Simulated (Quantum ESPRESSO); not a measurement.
Output of a Quantum ESPRESSO run (abridged):

```
     Message from routine setup:
     using ibrav=0 with symmetry is DISCOURAGED, use correct ibrav instead
     G-vector sticks info
     --------------------
     sticks:   dense  smooth     PW     G-vecs:    dense   smooth      PW
     Sum        1123    1123    313                24693    24693    3839

     bravais-lattice index     =            0
     lattice parameter (alat)  =       7.8976  a.u.
     unit-cell volume          =     348.3094 (a.u.)^3
     number of atoms/cell      =            2
     number of atomic types    =            2
     number of electrons       =        20.00
     number of Kohn-Sham states=           14
     kinetic-energy cutoff     =      65.0000  Ry
     charge density cutoff     =     260.0000  Ry
     scf convergence threshold =      1.0E-10
     mixing beta               =       0.7000
     number of iterations used =            8  plain     mixing
     Exchange-correlation= PBESOL
                           (   1   4  10   8   0   0   0)

     crystal axes: (cart. coord. in units of alat)
               a(1) = (   0.000000   0.707107   0.707107 )
               a(2) = (   0.707107   0.000000   0.707107 )
               a(3) = (   0.707107   0.707107   0.000000 )

     reciprocal axes: (cart. coord. in units 2 pi/alat)
               b(1) = ( -0.707107  0.707107  0.707107 )
               b(2) = (  0.707107 -0.707107  0.707107 )
               b(3) = (  0.707107  0.707107 -0.707107 )

     ./Pb.upf
     Pseudo is Norm-conserving + core correction, Zval = 14.0
     Using radial grid of 1672 points,  8 beta functions with:

     ./S.upf
     Pseudo is Norm-conserving + core correction, Zval =  6.0
     Using radial grid of 1146 points,  6 beta functions with:

     atomic species   valence    mass     pseudopotential
     Pb               14.00   207.20000     Pb( 1.00)
     S                 6.00    32.06000     S ( 1.00)

      8 Sym. Ops. (no inversion) found

   Cartesian axes

     site n.     atom                  positions (alat units)
         1        Pb     tau(   1) = (   0.0000000   0.0000000   0.0119642  )
         2        S      tau(   2) = (   0.7071068   0.7071068   0.7071068  )

     number of k points=    40  Fermi-Dirac smearing, width (Ry)=  0.0015
                       cart. coord. in units 2pi/alat
        k(    1) = (   0.0000000   0.0000000   0.0000000), wk =   0.0058309
        k(    2) = (   0.1010153   0.1010153  -0.1010153), wk =   0.0466472
        k(    3) = (   0.2020305   0.2020305  -0.2020305), wk =   0.0466472
   [... 37 lines left out ...]

     Dense  grid:    24693 G-vectors     FFT dimensions: (  45,  45,  45)

     Initial potential from superposition of free atoms

     starting charge      19.9980, renormalised to      20.0000

     Self-consistent Calculation

     iteration #  1     ecut=    65.00 Ry     beta= 0.70
     Davidson diagonalization with overlap
     ethr =  1.00E-02,  avg # of iterations =  3.6

     Threshold (ethr) on eigenvalues was too large:
     Diagonalizing with lowered threshold

     Davidson diagonalization with overlap
     ethr =  5.49E-04,  avg # of iterations =  2.0

     total energy              =    -161.62098868 Ry
     estimated scf accuracy    <       0.10655312 Ry

     iteration #  2     ecut=    65.00 Ry     beta= 0.70
     Davidson diagonalization with overlap
     ethr =  5.33E-04,  avg # of iterations =  2.1

     total energy              =    -161.64839190 Ry
     estimated scf accuracy    <       0.08696081 Ry

     iteration #  3     ecut=    65.00 Ry     beta= 0.70
     Davidson diagonalization with overlap
     ethr =  4.35E-04,  avg # of iterations =  1.9

     total energy              =    -161.66623681 Ry
     estimated scf accuracy    <       0.00045301 Ry

   [... 4 blocks of this kind left out ...]

     iteration #  8     ecut=    65.00 Ry     beta= 0.70
     Davidson diagonalization with overlap
     ethr =  1.10E-09,  avg # of iterations =  2.0

     total energy              =    -161.66639922 Ry
     estimated scf accuracy    <          1.1E-09 Ry

     iteration #  9     ecut=    65.00 Ry     beta= 0.70
     Davidson diagonalization with overlap
     ethr =  5.45E-12,  avg # of iterations =  4.8

     End of self-consistent calculation

          k = 0.0000 0.0000 0.0000 (  3119 PWs)   bands (ev):

    -8.0042  -8.0038  -8.0038  -7.9899  -7.9898  -4.9512   2.7100   6.5238
     6.5296   6.5296  13.9126  13.9126  13.9398  15.3404

          k = 0.1010 0.1010-0.1010 (  3077 PWs)   bands (ev):

    -8.0032  -8.0018  -8.0016  -7.9892  -7.9890  -4.7731   2.1127   6.5805
     6.5851   6.9684  12.4078  12.9416  12.9596  15.2674

   [... 38 blocks of this kind left out ...]

     the Fermi energy is     8.9203 ev

!    total energy              =    -161.66639922 Ry
     estimated scf accuracy    <          9.0E-11 Ry
     smearing contrib. (-TS)   =      -0.00000000 Ry
     internal energy E=F+TS    =    -161.66639922 Ry

     The total energy is F=E-TS. E is the sum of the following terms:
     one-electron contribution =     -35.18989703 Ry
     hartree contribution      =      30.11260288 Ry
     xc contribution           =     -44.96951221 Ry
     ewald contribution        =    -111.61959286 Ry

     convergence has been achieved in   9 iterations

     Forces acting on atoms (cartesian axes, Ry/au):

     atom    1 type  1   force =     0.00000000    0.00000000   -0.00099802
     atom    2 type  2   force =     0.00000000    0.00000000    0.00099802

     Total force =     0.001411     Total SCF correction =     0.000038

          total   stress  (Ry/bohr**3)                   (kbar)     P=       -3.50
  -0.00002627  -0.00000000  -0.00000000           -3.86       -0.00       -0.00
  -0.00000000  -0.00002627  -0.00000000           -0.00       -3.86       -0.00
  -0.00000000  -0.00000000  -0.00001893           -0.00       -0.00       -2.78

   JOB DONE.
```

### Question
What input produced this log?

### Answer
Other spellings and defaults could give the same log, and not every line can be read from it. The input that was run (DFT, PBEsol, plane waves, PseudoDojo standard norm-conserving (PBESOL) pseudopotentials):

```fortran
&control
    calculation = 'scf'
    prefix = 'pwscf'
    outdir = './tmp/'
    pseudo_dir = './'
    tprnfor = .true.
    tstress = .true.
/
&system
    ibrav = 0
    celldm(1) = 7.8975683811
    nat = 2
    ntyp = 2
    ecutwfc = 65
    occupations = 'smearing'
    smearing = 'fd'
    degauss = 0.00147
/
&electrons
    conv_thr = 1.0d-10
    mixing_beta = 0.7
/
ATOMIC_SPECIES
Pb   207.2000  Pb.upf
S     32.0600  S.upf
CELL_PARAMETERS alat
   0.0000000000     0.7071067812     0.7071067812
   0.7071067812     0.0000000000     0.7071067812
   0.7071067812     0.7071067812     0.0000000000
ATOMIC_POSITIONS angstrom
Pb    0.0000000000    0.0000000000    0.0500011380
S     2.9551500000    2.9551500000    2.9551500000
K_POINTS automatic
7 7 7  0 0 0
```

The starting cell has typed, rounded lattice constants, without a prior relaxation at this level. Its lattice was rescaled by up to half a per cent. One atom was moved a little off its site on purpose.
